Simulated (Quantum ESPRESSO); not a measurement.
# Parameter sweep on SiRu (P1, 8 atoms in the cell)

```xyz
8
Lattice="4.7086 0.0000 0.0000 0.0000 4.7086 0.0000 0.0000 0.0000 4.7086" Properties=species:S:1:pos:R:3 pbc="T T T"
Si     0.7817     1.5613     3.1579
Si     1.4879     3.1246     0.8406
Si     3.0759     0.7634     1.6213
Si     4.0453     3.9911     3.8861
Ru     4.1622     2.9109     1.6632
Ru     2.9152     1.7828     4.0749
Ru     1.6904     4.0325     2.9641
Ru     0.6758     0.6678     0.6264
```

Base run A: Quantum ESPRESSO with PBEsol, GBRV 1.5 ultrasoft (PBESOL) pseudopotentials, self-consistent single point.

Its settings: ecutwfc = 40 Ry; ecutrho = 320 Ry; occupations = smearing; smearing = gauss; degauss = 0.0036749 Ry; potentials = {Si: si_pbesol_v1.uspp.F.UPF, Ru: ru_pbesol_v1.2.uspp.F.UPF}; K_POINTS = automatic 3 3 3 1 1 1; conv_thr = 1e-09 Ry.

The starting cell comes from a database of computed structures (which also holds hypothetical and non-ambient phases and stackings), without a prior relaxation at this level. Its atoms were displaced at random from the sites of space group no. 198. Spin polarisation is off. In the base run, forces exceed 1 eV/Å.

ΔF is the free energy per atom less that of run A. 

Run A gave: pressure (GPa) -0.47; largest force (eV/Å) 3.424; TS (meV/atom) 0.0.

Runs:
- B: degauss = 0.0018375 Ry
- C: degauss = 0.0147 Ry
- D: degauss = 0.036749 Ry
- E: degauss = 0.058799 Ry

Q: What does run D change against A?

A: The free energy falls by 20.5 meV/atom, the pressure goes from -0.47 to 0.14 GPa and the largest force goes from 3.424 to 3.306 eV/Å.

Q: What does run C change against A?

A: The free energy goes down by 1.2 meV/atom, the pressure hardly changes (-0.47 to -0.42 GPa) and the largest force goes from 3.424 to 3.372 eV/Å.

| run | ΔF (meV/atom) | pressure (GPa) | largest force (eV/Å) | TS (meV/atom) |
|---|---|---|---|---|
| A | 0.00 | -0.47 | 3.424 | 0.0 |
| B | 0.00 | -0.47 | 3.424 | 0.0 |
| C | -1.22 | -0.42 | 3.372 | 4.4 |
| D | -20.5 | 0.14 | 3.306 | 55.5 |
| E | -67.4 | 1.20 | 3.246 | 159.7 |
